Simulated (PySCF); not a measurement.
Gas-phase reaction: Na₂Cl₂ = 2 NaCl

Computed with PySCF and rigid-rotor harmonic-oscillator thermochemistry at 1 bar. Table values come from the NASA 1993 polynomials. † marks an energy on the PBE0/def2-TZVP geometry and frequencies. MP2 freezes the core. All species are closed-shell singlets. For Na the outer core is correlated in a valence basis, which is rough. MP2 isn't extrapolated to the basis-set limit. The table's entry may be an old estimate for Na₂Cl₂ (not checked at source).

HF/def2-TZVP† gives ΔH°(298 K) = 193.7 kJ.

Task: What does MP2/def2-TZVPP† give, and where does the table lie?

Result: MP2/def2-TZVPP†: 205.4 kJ. Table: 203.2 kJ.
